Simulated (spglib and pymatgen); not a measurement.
The cell below is in an arbitrary setting: basis, origin, orientation and order of atoms are not standard.

```yaml
crystal:
  lattice:
    - [-5.23105, -2.37796, -10.40089]
    - [3.02977, -4.63068, -10.51543]
    - [-0.73676, -3.08826, 7.60184]
  atoms:
    - { symbol: Fe, position: [0.92954, 0.49175, 0.12592] }
    - { symbol: Fe, position: [0.79359, 0.47129, 0.23301] }
    - { symbol: Fe, position: [0.79359, 0.47129, 0.70601] }
    - { symbol: Fe, position: [0.60761, 0.16982, 0.98206] }
    - { symbol: Fe, position: [0.60761, 0.46218, 0.27442] }
    - { symbol: Fe, position: [0.29015, 0.97473, 0.23301] }
    - { symbol: Fe, position: [0.31061, 0.81832, 0.83356] }
    - { symbol: Fe, position: [0.79359, 0.97473, 0.20945] }
    - { symbol: Fe, position: [0.12463, 0.30577, 0.37153] }
    - { symbol: Fe, position: [0.12463, 0.80921, 0.87497] }
    - { symbol: Fe, position: [0.98868, 0.46218, 0.65549] }
    - { symbol: Fe, position: [0.98868, 0.78875, 0.98206] }
    - { symbol: Fe, position: [0.12463, 0.30577, 0.89853] }
    - { symbol: Fe, position: [0.29244, 0.47358, 0.83221] }
    - { symbol: Fe, position: [0.62807, 0.30577, 0.40197] }
    - { symbol: Fe, position: [0.62578, 0.80691, 0.99887] }
    - { symbol: Fe, position: [0.63718, 0.11068, 0.45249] }
    - { symbol: Fe, position: [0.79359, 0.97473, 0.73645] }
    - { symbol: Fe, position: [0.29244, 0.47358, 0.10911] }
    - { symbol: Fe, position: [0.62807, 0.30577, 0.87497] }
    - { symbol: Fe, position: [0.62578, 0.80691, 0.27577] }
    - { symbol: Fe, position: [0.28104, 0.16982, 0.65549] }
    - { symbol: Fe, position: [0.12463, 0.80921, 0.40197] }
    - { symbol: Fe, position: [0.92954, 0.81832, 0.45249] }
    - { symbol: Fe, position: [0.28104, 0.78875, 0.27442] }
    - { symbol: Fe, position: [0.31061, 0.11068, 0.12592] }
    - { symbol: Fe, position: [0.63718, 0.49175, 0.83356] }
    - { symbol: Fe, position: [0.29015, 0.97473, 0.70601] }
    - { symbol: Ga, position: [0.95911, 0.64025, 0.05399] }
    - { symbol: Ga, position: [0.45911, 0.64025, 0.55399] }
    - { symbol: Ga, position: [0.45911, 0.14025, 0.55399] }
    - { symbol: Ga, position: [0.45911, 0.64025, 0.05399] }
    - { symbol: Ga, position: [0.45911, 0.14025, 0.05399] }
    - { symbol: Ga, position: [0.95911, 0.64025, 0.55399] }
    - { symbol: Y, position: [0.29244, 0.47358, 0.47066] }
    - { symbol: Y, position: [0.95911, 0.14025, 0.30399] }
    - { symbol: Y, position: [0.95911, 0.14025, 0.80399] }
    - { symbol: Y, position: [0.62578, 0.80691, 0.63732] }
```

Q: Determine the space group and list the independent atoms.

A: Hexagonal, point group 6/mmm, Pearson symbol hP38; the primitive cell holds 38 atoms. Sites, in one of the equivalent choices of origin:

Space group P6₃/mmc (No. 194); a = b = 8.563 Å, c = 8.238 Å, α = β = 90.00°, γ = 120.00°

```
atom  site  symmetry       x       y       z
----  ----  --------  ------  ------  ------
Y       2b      -6m2  0.0000  0.0000  0.2500
Y       2d      -6m2  0.6667  0.3333  0.2500
Ga      6g     .2/m.  0.5000  0.5000  0.5000
Fe      4f       3m.  0.3333  0.6667  0.1115
Fe     12j       m..  0.0296  0.3515  0.2500
Fe     12k       .m.  0.3310  0.1655  0.0135
```

Coordinates from mp-1200648 of the Materials Project (computed, not measured). Worked out with spglib and pymatgen to 0.01 Å.
